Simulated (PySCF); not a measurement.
Gas-phase reaction: 2 CH2CF2 + C4H10 (n-butane) = C2H5F + 3 CH2CHF

Method: PySCF energies (xtb for GFN2) plus ideal-gas RRHO corrections (1 bar). S°(298 K) at PBE0/def2-TZVP differs from the NASA 1993 table for C4H10 (n-butane) (-9 J/mol/K); whether the harmonic model or the table's entry is off was not settled. † marks an energy on the PBE0/def2-TZVP geometry and frequencies; other levels use their own. CCSD(T) freezes the core. 6-31G* has spherical d functions here. All species are closed-shell singlets. B3LYP is the form with VWN-RPA correlation. CCSD(T) isn't extrapolated to the basis-set limit. The harmonic model lacks anharmonicity and excited electronic states, which grow with temperature; levels with a mode under 35 cm⁻¹ are left out. Internal rotation in C4H10 (n-butane), C2H5F is treated as a harmonic vibration of one conformer, which makes the entropy rough.

ΔH° and ΔS° at 298 K: B3LYP/6-31G* 151 kJ, 190 J/K; B3LYP/def2-TZVP† 107 kJ, 191 J/K; CCSD(T)/def2-SVP† 155 kJ, 191 J/K; GFN2-xTB 153 kJ, 189 J/K.

**Question.** With the heat capacities included, give log10 K (1 bar) at 500, 600, 1400, 1600, 2000 K from B3LYP/6-31G*, B3LYP/def2-TZVP†, CCSD(T)/def2-SVP†, GFN2-xTB.

**Answer.** 
| T (K) | B3LYP/6-31G* | B3LYP/def2-TZVP† | CCSD(T)/def2-SVP† | GFN2-xTB |
|---|---|---|---|---|
| 500 | -5.9 | -1.2 | -6.2 | -6.1 |
| 600 | -3.3 | 0.6 | -3.6 | -3.5 |
| 1400 | 4.0 | 5.7 | 3.9 | 3.9 |
| 1600 | 4.6 | 6.1 | 4.5 | 4.6 |
| 2000 | 5.5 | 6.6 | 5.4 | 5.4 |
